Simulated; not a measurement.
Input for the program: R-CCSD(T)/cc-pVDZ on C3H6O (SMILES CCC=O), a point of a torsion scan.

Input for the program:
```yaml
crystal:
  periodic: [false, false, false]
  atoms:
    - {symbol: C, position_ang: [-1.13975793, -0.26279113, 0.06049570]}
    - {symbol: C, position_ang: [0.12192178, 0.56979994, -0.12015838]}
    - {symbol: C, position_ang: [1.38184659, -0.23724440, 0.00295475]}
    - {symbol: O, position_ang: [2.45488143, 0.08688174, -0.42106650]}
    - {symbol: H, position_ang: [-1.13652833, -0.75911197, 1.02844748]}
    - {symbol: H, position_ang: [-2.02184708, 0.36980389, 0.00297185]}
    - {symbol: H, position_ang: [-1.21198910, -1.02117923, -0.71576544]}
    - {symbol: H, position_ang: [0.12400874, 1.08806694, -1.08118995]}
    - {symbol: H, position_ang: [0.17243289, 1.33998428, 0.65676967]}
    - {symbol: H, position_ang: [1.25292063, -1.18819245, 0.55890358]}
basis:
  gaussian:
    orbitals: cc-pVDZ
magnetization: {spin_polarized: false}
correlation: {method: ccsd_t, electrons: outside_noble_gas}
scf: {lower_state_search: off}
```

Program output:

```
WARN dft: RAYON_NUM_THREADS=2 ignored (pool sized by the plan → 2); use --threads N
Functional definition: HF
these checks for a lower state are left out or cut short: stability, starts, cluster_reference, orbital_swaps, neighbouring_geometries, increment
integrals: 0.08 GiB planned
778 factors; integrals over basis functions are off by at most 1.1e-3 eV
mean field: 0.16 GiB planned
mean field evaluation 1: about -5220.4021 eV, gradient 3.6e1 eV
mean field evaluation 2: about -5220.4046 eV, gradient 3.6e1 eV
mean field evaluation 4: about -5223.5473 eV, gradient 4.3e0 eV
mean field evaluation 8: about -5223.6204 eV, gradient 4.7e-1 eV
mean field -5223.62218019 eV, -191.9645744237 hartree, gradient 2.7e-6 eV, S^2 0.000000; 0 other end points of the search recorded, 0 dependent functions left out
4 core orbitals not correlated
reference -5223.62218019 eV, -191.9645744237 hartree; 12, 12 occupied and 70, 70 virtual orbitals, 778 factors
second order -16.29060553 eV of doubles, -0.00000000 eV of singles
coupled cluster: 0.27 GiB planned
cycle   1  -16.83145409 eV  change   -5.4e-1 eV  update   9.8e-2
cycle   2  -17.28587054 eV  change   -4.5e-1 eV  update   3.0e-2
cycle   3  -17.41544296 eV  change   -1.3e-1 eV  update   1.6e-2
cycle   4  -17.41081155 eV  change    4.6e-3 eV  update   4.0e-3
cycle   5  -17.41137629 eV  change   -5.6e-4 eV  update   1.6e-3
cycle   6  -17.41159493 eV  change   -2.2e-4 eV  update   4.6e-4
cycle   7  -17.41128446 eV  change    3.1e-4 eV  update   1.6e-4
cycle   8  -17.41127012 eV  change    1.4e-5 eV  update   5.6e-5
cycle   9  -17.41128059 eV  change   -1.0e-5 eV  update   2.3e-5
perturbative correction -0.52914344 eV, -0.0194456627 hartree
Total energy: -5241.56260422 eV, -192.6238728462 hartree
Checks for a lower state left out: stability, starts, cluster_reference, orbital_swaps, neighbouring_geometries, increment
```

The run converged.

Cost: very roughly 6 core-seconds.
